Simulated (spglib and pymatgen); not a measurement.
```cif
data_Mo6N3
_chemical_formula_sum 'Mo6 N3'
_space_group_name_H-M_alt 'R-3m :H'
_space_group_IT_number 166
_space_group_name_Hall '-R 3 2"'
_cell_length_a 2.88156
_cell_length_b 2.88156
_cell_length_c 15.00629
_cell_angle_alpha 90.000
_cell_angle_beta 90.000
_cell_angle_gamma 120.000
loop_
_atom_site_label
_atom_site_type_symbol
_atom_site_symmetry_multiplicity
_atom_site_Wyckoff_symbol
_atom_site_fract_x
_atom_site_fract_y
_atom_site_fract_z
_atom_site_occupancy
Mo1 Mo 6 c 0.00000 0.00000 0.24289 1
N1 N 3 a 0.00000 0.00000 0.00000 1
```

**Question.** Decompose the zone-centre vibrations into irreducible representations and say which are IR or Raman active.

**Answer.** Point group -3m, 3 atoms in the primitive cell, 9 modes. Γ = A1g + Eg + 2A2u + 2Eu. Acoustic: A2u + Eu. IR active: A2u + Eu. Raman active: A1g + Eg. Silent: none. (Labels as in phonopy's character tables, standard setting.)

Coordinates from mp-1221525 of the Materials Project (computed, not measured). By spglib and pymatgen, symprec 0.01 Å.
